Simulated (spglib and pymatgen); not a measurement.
## La6Mg23C: one structure

Space group Fm-3m (No. 225); a = b = c = 14.506 Å, α = β = γ = 90.00°

```
atom  site  symmetry       x       y       z
----  ----  --------  ------  ------  ------
La     24e      4m.m  0.0000  0.0000  0.1844
Mg     32f       .3m  0.1731  0.1731  0.1731
Mg     32f       .3m  0.3798  0.3798  0.3798
Mg     24d      m.mm  0.0000  0.2500  0.2500
Mg      4b      m-3m  0.5000  0.5000  0.5000
C       4a      m-3m  0.0000  0.0000  0.0000
```

Primitive lattice vectors (Å):
```
0.0000  7.2529  7.2529
7.2529  0.0000  7.2529
7.2529  7.2529  0.0000
```

Problem. Compute the reciprocal basis b1, b2, b3 (a_i·b_j = 2π δ_ij).

Solution. rows in 1/Å:
```
-0.4332   0.4332   0.4332
 0.4332  -0.4332   0.4332
 0.4332   0.4332  -0.4332
```

Zone volume 0.3251 Å⁻³.

Problem. Reduce the Γ-centred 6×6×6 Monkhorst–Pack mesh by symmetry and time reversal: how many points are left?

Solution. 16 of 216.

Problem. Which high-symmetry points and path would a band plot use?

Solution. Several could match; the one computed here: the path of Hinuma et al. (seekpath, lattice type cF2): Γ–X, X–U, K–Γ, Γ–L, L–W, W–X.

```json
[
 {"point": "Γ", "k1": "0.0000", "k2": "0.0000", "k3": "0.0000"},
 {"point": "X", "k1": "0.5000", "k2": "0.0000", "k3": "0.5000"},
 {"point": "U", "k1": "0.6250", "k2": "0.2500", "k3": "0.6250"},
 {"point": "K", "k1": "0.3750", "k2": "0.3750", "k3": "0.7500"},
 {"point": "L", "k1": "0.5000", "k2": "0.5000", "k3": "0.5000"},
 {"point": "W", "k1": "0.5000", "k2": "0.2500", "k3": "0.7500"}
]
```

Structure: Materials Project mp-1192607, relaxed with DFT. (spglib and pymatgen; tolerance 0.01 Å.)
